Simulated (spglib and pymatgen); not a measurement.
BaPb in Cmcm

Space group Cmcm (No. 63); a = 5.3880 Å, b = 12.7882 Å, c = 4.8947 Å, α = 90.00°, β = 90.00°, γ = 90.00°

| atom | site | symmetry | x | y | z |
|---|---|---|---|---|---|
| Ba | 4c | m2m | 0.0000 | 0.1330 | 0.7500 |
| Pb | 4c | m2m | 0.0000 | 0.5770 | 0.2500 |

In the conventional cell, repeated periodically, the Ba atom at (0.0000, 0.1330, 0.7500) of the first cell is removed; no atom relaxes.

### Question
What space group results, and how do the sites split?

### Answer
Orthorhombic, point group mm2 (order 4, from 8), Pearson symbol oP7. Geometry alone; nothing is said of energy. Sites in one of the equivalent settings:

Space group Pmm2 (No. 25); a = 4.895 Å, b = 5.388 Å, c = 12.788 Å, α = 90.00°, β = 90.00°, γ = 90.00°

```
atom  site  symmetry       x       y       z
----  ----  --------  ------  ------  ------
Ba      1b       mm2  0.0000  0.5000  0.3670
Pb      1c       mm2  0.5000  0.0000  0.4230
Pb      1b       mm2  0.0000  0.5000  0.0770
Ba      1d       mm2  0.5000  0.5000  0.6330
Ba      1a       mm2  0.0000  0.0000  0.8670
Pb      1d       mm2  0.5000  0.5000  0.9230
Pb      1a       mm2  0.0000  0.0000  0.5770
```

Coordinates from mp-20136 of the Materials Project (computed, not measured). Worked out with spglib and pymatgen to 0.01 Å.
